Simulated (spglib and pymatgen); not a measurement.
Space group P6/mmm (No. 191); a = 5.412 Å, b = 5.412 Å, c = 8.938 Å, α = 90.00°, β = 90.00°, γ = 120.00°

```json
[
 {"atom": "Lu", "site": "1a", "symmetry": "6/mmm", "x": "0.0000", "y": "0.0000", "z": "0.0000"},
 {"atom": "Fe", "site": "6i", "symmetry": "2mm", "x": "0.5000", "y": "0.5000", "z": "0.2447"},
 {"atom": "Sn", "site": "2c", "symmetry": "-6m2", "x": "0.3333", "y": "0.6667", "z": "0.0000"},
 {"atom": "Sn", "site": "2d", "symmetry": "-6m2", "x": "0.3333", "y": "0.6667", "z": "0.5000"},
 {"atom": "Sn", "site": "2e", "symmetry": "6mm", "x": "0.0000", "y": "0.0000", "z": "0.3364"}
]
```

**Question.** List all atoms of the conventional cell.

**Answer.** 13 atoms, in fractional coordinates:

```csv
atom,x,y,z
Lu,0.0000,0.0000,0.0000
Fe,0.0000,0.5000,0.2447
Fe,0.0000,0.5000,0.7553
Fe,0.5000,0.0000,0.2447
Fe,0.5000,0.0000,0.7553
Fe,0.5000,0.5000,0.2447
Fe,0.5000,0.5000,0.7553
Sn,0.3333,0.6667,0.0000
Sn,0.6667,0.3333,0.0000
Sn,0.3333,0.6667,0.5000
Sn,0.6667,0.3333,0.5000
Sn,0.0000,0.0000,0.3364
Sn,0.0000,0.0000,0.6636
```

Coordinates from mp-1104975 of the Materials Project (computed, not measured). By spglib and pymatgen, symprec 0.01 Å.
